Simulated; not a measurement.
Run on InP (F-43m, 2 atoms in the cell): relaxation of cell and atoms.

Method: LDA (PW92), default PAW files made with PBE (plane waves).

The change in words: atoms on their sites; basis.ecutwfc: 420 eV → 505 eV; relax: default → cell and atoms. Reference geometry:
```yaml
crystal:
  lattice:
    - [0.00000, 2.92619, 2.92619]
    - [2.92619, 0.00000, 2.92619]
    - [2.92619, 2.92619, 0.00000]
  atoms:
    - { symbol: In, position: [0.00493, 0.00493, 0.00493] }
    - { symbol: P, position: [0.25000, 0.25000, 0.25000] }
```

Reference input (self-consistent single point, DFT, LDA (PW92), plane waves, default PAW files made with PBE): basis.ecutwfc = 420 eV; kpoints.mp_grid.grid = 7 7 7; hamiltonian.xc = lda; hamiltonian.pseudopotentials = {kind: paw} (the program's default PAW files); scf.occupations.method = fermi_dirac; scf.occupations.width = 0.02 eV. This run's input differs from it in these lines:

Input for the program:
```diff
@@ -6,6 +6,6 @@
   atoms:
-    - { symbol: In, position: [0.004933, 0.004933, 0.004933] }
+    - { symbol: In, position: [0.000000, 0.000000, 0.000000] }
     - { symbol: P, position: [0.250000, 0.250000, 0.250000] }
 basis:
-  ecutwfc: 420.0
+  ecutwfc: 505.0
 kpoints:
@@ -17,2 +17,4 @@
   occupations: { method: fermi_dirac, width: 0.02 }
+relax:
+  cell: {}
 output:
```

The program printed (abridged):

```
   [... SCF lines of the steps left out ...]
relax step   1: F+E_penalty+E_count = -6183.54667427 eV  Δ(F+E_penalty+E_count) = +0.000e0 eV  max|allowed force component| = 2.498e-16 eV/Å  Δτ_max = 0.0000 Å  P = -0.928 GPa  Ω = 50.112 Å³  (6 SCF iters, dr2 threshold 1.00e-7 eV, accepted)
relax step   2: F+E_penalty+E_count = -6183.54863210 eV  Δ(F+E_penalty+E_count) = -1.958e-3 eV  max|allowed force component| = 2.313e-17 eV/Å  Δτ_max = 0.0000 Å  P = +0.143 GPa  Ω = 49.346 Å³  energy of the carried Pulay correction = +4.384e-5 eV  [...]
relax step   3: F+E_penalty+E_count = -6183.54867006 eV  Δ(F+E_penalty+E_count) = -3.796e-5 eV  max|allowed force component| = 3.816e-17 eV/Å  Δτ_max = 0.0000 Å  P = -0.004 GPa  Ω = 49.447 Å³  energy of the carried Pulay correction = +3.803e-5 eV  [...]
relax step   4: F+E_penalty+E_count = -6183.54863724 eV  Δ(F+E_penalty+E_count) = +3.281e-5 eV  max|allowed force component| = 7.748e-17 eV/Å  Δτ_max = 0.0000 Å  P = -0.003 GPa  Ω = 49.447 Å³  stress off target by 3.30e-3 GPa  SCF on the basis [...]
basis re-selected at this cell: Δ(F+E_penalty+E_count) = +3.281e-5 eV, ΔP = +0.000 GPa vs the last step
the relaxation is at rest under the 24 symmetry operations that the run kept from its start: a minimum is not shown …
Stability not checked: this state was not tested for a lower state beside it, because too few of the mixer's solves of this state at the end of the SCF gave a …
Free energy (F): -6183.548637 eV
Internal energy: -6183.548637 eV  (E = F + TS)
   [... lines left out ...]
Fermi energy:    7.272454 eV
   [... lines left out ...]
to start a new deck from the relaxed geometry:
  cell:  # Å, volume = 49.4467 Å³
    - [-1.808857071677934e-33, 2.913192673464461, 2.913192673464461]
    - [2.913192673464461, 5.503001795527237e-33, 2.913192673464461]
    - [2.913192673464461, 2.913192673464461, 7.56662746884995e-33]
  atoms:
    - { symbol: In, position: [-1.0959194363695135e-33, 1.2494921318632708e-33, 1.119915170040413e-33] }
    - { symbol: P, position: [0.25, 0.25, 0.25] }
```

The run converged. 

Summary of the result:
| Quantity | Result |
|---|---|
| Free energy E − TS (on the zero of these files) | -6183.5486 eV |
| Gap on the k-point mesh | 0.58 eV |
| Pressure | 0.00 GPa |
| Final cell | a = b = c = 4.120 Å, α = β = γ = 60.00° |
| Final volume per atom | 24.72 Å³ |
| Relaxation steps | 4 |

The starting cell has typed, rounded lattice constants, without a prior relaxation at this level. Its lattice was rescaled by up to half a per cent. The relaxation keeps the symmetry of its start, so its end need not be a minimum. The program's pressure includes its estimate of the finite-basis (Pulay) stress.
